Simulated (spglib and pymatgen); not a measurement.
Space group I4/mmm (No. 139); a = b = 4.057 Å, c = 9.946 Å, α = β = γ = 90.00°

```tsv
atom	site	symmetry	x	y	z
Ca	2a	4/mmm	0.0000	0.0000	0.0000
Ni	4d	-4m2	0.0000	0.5000	0.2500
As	4e	4mm	0.0000	0.0000	0.3678
```

All Ca atoms are moved by 0.15 Å along [010], the rest is kept.

What space group results, and how do the sites split?

Orthorhombic, point group mm2 (order 4, from 16), Pearson symbol oI10. Sites in one of the equivalent settings:

Space group Imm2 (No. 44); a = c = 4.0569 Å, b = 9.9462 Å, α = β = γ = 90.00°

```json
[
 {"atom": "Ca", "site": "2a", "symmetry": "mm2", "x": "0.0000", "y": "0.0000", "z": "0.0370"},
 {"atom": "Ni", "site": "4d", "symmetry": "m..", "x": "0.0000", "y": "0.2500", "z": "0.5000"},
 {"atom": "As", "site": "4d", "symmetry": "m..", "x": "0.0000", "y": "0.3678", "z": "0.0000"}
]
```

Coordinates from mp-4744 of the Materials Project (computed, not measured). Analysis: spglib and pymatgen, 0.01 Å.
